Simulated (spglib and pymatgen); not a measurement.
Film: BaIn2Rh, Cmcm (No. 63), a = 4.5103 Å, b = 11.8260 Å, c = 8.0128 Å, α = β = γ = 90.00°.

Substrate: GaN, P6₃mc (No. 186), a = b = 3.1889 Å, c = 5.1924 Å, α = β = 90.00°, γ = 120.00°; face (001).

Q: Find a small coincidence cell for low-index faces of BaIn2Rh on GaN (001), and its misfit.

A: Several could match; the one computed here: lattice matching after Zur and McGill, cells up to 250 Å², about 3 % in length and 1 % in angle, strain as put on the film; geometry alone, chemistry at the interface ignored.

```json
[
 {"film face": "(100)", "film meshes": "none", "substrate meshes": "–", "area (Å²)": "–", "side 1 (Å)": "–", "side 2 (Å)": "–", "angle (°)": "–", "strain 1 (%)": "–", "strain 2 (%)": "–"},
 {"film face": "(010)", "film meshes": "none", "substrate meshes": "–", "area (Å²)": "–", "side 1 (Å)": "–", "side 2 (Å)": "–", "angle (°)": "–", "strain 1 (%)": "–", "strain 2 (%)": "–"},
 {"film face": "(001)", "film meshes": "4", "substrate meshes": "12", "area (Å²)": "105.7", "side 1 (Å)": "6.38", "side 2 (Å)": "16.57", "angle (°)": "90.0", "strain 1 (%)": "+0.8", "strain 2 (%)": "-1.7"},
 {"film face": "(110)", "film meshes": "4", "substrate meshes": "24", "area (Å²)": "211.4", "side 1 (Å)": "12.76", "side 2 (Å)": "17.76", "angle (°)": "68.9", "strain 1 (%)": "+0.8", "strain 2 (%)": "+3.0"}
]
```

GaN: Structure: Materials Project mp-804, relaxed with DFT.

Coordinates from mp-11078 of the Materials Project (computed, not measured). Analysis: spglib and pymatgen, 0.01 Å.
